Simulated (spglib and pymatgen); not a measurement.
BPt2: a form to analyse

A powder of BPt$_{2}$ is hexagonal.

Simulated powder pattern, Cu Kα, λ = 1.54184 Å (kinematic, ideal powder, no thermal factors, no anomalous dispersion; the 18 strongest lines at most, above 1 %, up to 2θ = 90°):

```csv
2θ (°),I/Imax (%)
17.12,2.3
34.64,56
35.40,45
36.48,100
44.32,97
50.37,30
53.05,2.2
57.44,17
63.54,34
73.09,6.2
74.20,26
74.44,38
74.89,5.3
75.54,13
80.74,18
83.91,6.6
85.21,7.0
87.33,3.4
```

What lattice and cell parameters give these lines?

Centring P, a = b = 2.9283 Å, c = 10.3572 Å, α = β = 90.00°, γ = 120.00°. Lines: 17.12° (0002), 34.64° (0004), 35.40° (1 0 -1 0), 36.48° (1 0 -1 1), 44.32° (1 0 -1 3), 50.37° (1 0 -1 4), 53.05° (0006), 57.44° (1 0 -1 5), 63.54° (1 1 -2 0), 73.09° (0008), 74.20° (1 0 -1 7), 74.44° (1 1 -2 4), 74.89° (2 0 -2 0), 75.54° (2 0 -2 1), 80.74° (2 0 -2 3), 83.91° (1 0 -1 8), 85.21° (2 0 -2 4), 87.33° (1 1 -2 6). The structure behind the pattern has space group P6₃/mmc (No. 194); the lines alone need not fix it.

Structure: Materials Project mp-1077788, relaxed with DFT. (spglib and pymatgen; tolerance 0.01 Å.)
